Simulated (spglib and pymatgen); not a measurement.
**LaPm3: a form to analyse**

```
CELL_PARAMETERS angstrom
      7.52264     0.00000     0.00000
     -3.76132     6.51480     0.00000
      0.00000     0.00000     5.87266
ATOMIC_POSITIONS crystal
  La 0.66667 0.33333 0.25000
  La 0.33333 0.66667 0.75000
  Pm 0.83392 0.16608 0.75000
  Pm 0.16608 0.83392 0.25000
  Pm 0.66784 0.83392 0.25000
  Pm 0.33216 0.16608 0.75000
  Pm 0.83392 0.66784 0.75000
  Pm 0.16608 0.33216 0.25000
```

**Question.** Convert this structure to an XYZ file.

**Answer.** 
```xyz
8
Lattice="7.5226 0.0000 0.0000 -3.7613 6.5148 0.0000 0.0000 0.0000 5.8727" Properties=species:S:1:pos:R:3 pbc="T T T"
La     3.7613     2.1716     1.4682
La     0.0000     4.3432     4.4045
Pm     5.6486     1.0820     4.4045
Pm    -1.8873     5.4328     1.4682
Pm     1.8873     5.4328     1.4682
Pm     1.8740     1.0820     4.4045
Pm     3.7613     4.3508     4.4045
Pm     0.0000     2.1640     1.4682
```

The structure is the DFT-relaxed one (GGA, GGA+U or r2SCAN) of Materials Project entry mp-976823. By spglib and pymatgen, symprec 0.01 Å.
